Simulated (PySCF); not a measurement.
Gas-phase reaction: 2 (CH₃)₂SiH₂ + CH₃SiH₂ + 2 C₂H₃ (vinyl) → 3 (CH₃)₃Si

Computed with PySCF and rigid-rotor harmonic-oscillator thermochemistry at 1 bar. † marks an energy on the PBE0/def2-TZVP geometry and frequencies; other levels use their own. Open shells (unrestricted): CH₃SiH₂ (multiplicity 2), C₂H₃ (vinyl) (multiplicity 2), (CH₃)₃Si (multiplicity 2); the rest are closed-shell singlets. CH₃SiH₂, (CH₃)₃Si: computed as isolated molecules; such fragments, hydroxides, amides, oligomers or adducts are transient or little studied in the gas.

```csv
level,"ΔH°(298 K), kJ"
M06-2X/def2-TZVP†,-503
PBE/def2-SVP,-496
PBE/def2-TZVP†,-494
PBE0/def2-QZVP†,-510
PBE0/def2-SVP†,…
PBE0/def2-TZVP,…
r2SCAN/def2-TZVP†,…
ωB97M-V/def2-TZVP†,…
```

Problem. What belongs in the gaps?

Solution. 
- PBE0/def2-SVP†, ΔH°(298 K), kJ: -510
- PBE0/def2-TZVP, ΔH°(298 K), kJ: -507
- r2SCAN/def2-TZVP†, ΔH°(298 K), kJ: -491
- ωB97M-V/def2-TZVP†, ΔH°(298 K), kJ: -479
